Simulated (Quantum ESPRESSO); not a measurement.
## Electric field gradients in GaH3NF3

```xyz
16
Lattice="5.5844 0.0000 0.0000 0.0000 2.7601 4.8244 0.0000 -2.7601 4.8244" Properties=species:S:1:pos:R:3 pbc="T T T"
Ga     4.1876    -1.3800     3.7750
Ga     1.3968     1.3800     3.7750
H      5.3909    -1.3800     6.0530
H      0.1934     1.3800     6.0530
H      3.9738     0.5414     1.3317
H      1.6105    -0.5414     1.3317
H      1.6105     0.5414     6.1561
H      3.9738    -0.5414     6.1561
N      4.4002    -1.3800     5.7471
N      1.1842     1.3800     5.7471
F      2.7922     0.0000     8.6683
F      2.7922     0.0000     3.8439
F      0.0000     0.0000     8.4462
F      0.0000     0.0000     3.6218
F      4.0536     1.3800     6.7312
F      1.5308    -1.3800     6.7312
```
Geometry: a computed entry of the Materials Project; it was not checked against measured cells. It is GaH3NF3 in Aem2; whether this form has been observed was not checked. Stability against distortions was not tested. Forces on the atoms reach 0.18 eV/Å at this level.

Computed: field gradients by the PAW reconstruction of the field gradient on a scalar-relativistic PBE ground state (a modified build of Quantum ESPRESSO, JTH datasets), 30 Ha, k-mesh 4×5×5 through Γ.

```json
[
 {"site": "Ga (atoms 1, 2)", "site symmetry": "m", "Vzz (a.u.)": "-1.004", "η_Q": "0.04", "∣C_Q∣ (MHz)": "40.3 (⁶⁹Ga)"},
 {"site": "H1 (atoms 3, 4)", "site symmetry": "m", "Vzz (a.u.)": "0.288", "η_Q": "0.07", "∣C_Q∣ (MHz)": "0.19 (²H)"},
 {"site": "H2 (atoms 5, 6, 7, 8)", "site symmetry": "1", "Vzz (a.u.)": "0.325", "η_Q": "0.03", "∣C_Q∣ (MHz)": "0.22 (²H)"},
 {"site": "N (atoms 9, 10)", "site symmetry": "m", "Vzz (a.u.)": "-0.273", "η_Q": "0.16", "∣C_Q∣ (MHz)": "1.31 (¹⁴N)"},
 {"site": "F1 (atoms 11, 12)", "site symmetry": "2", "Vzz (a.u.)": "1.595", "η_Q": "0.01", "∣C_Q∣ (MHz)": "–"},
 {"site": "F2 (atoms 13, 14)", "site symmetry": "2", "Vzz (a.u.)": "1.544", "η_Q": "0.01", "∣C_Q∣ (MHz)": "–"},
 {"site": "F3 (atoms 15, 16)", "site symmetry": "m", "Vzz (a.u.)": "1.051", "η_Q": "0.07", "∣C_Q∣ (MHz)": "–"}
]
```

Quadrupole moments taken as inputs (sizes, barn, from the tables of PySCF and pymatgen): ⁶⁹Ga 0.171, ²H 0.00286, ¹⁴N 0.0204.

Convention: |Vzz| is the largest principal value, η_Q = (Vxx − Vyy)/Vzz, |C_Q| = |eQVzz/h|. Cores are frozen. Against all-electron runs on small test molecules, this scheme's |Vzz| missed by −8 % on Ga, −3 to +1 % on H, under 1 % on N, −6 to +4 % (−29 % in KF) on F. The structure is static (0 K, no zero-point motion).
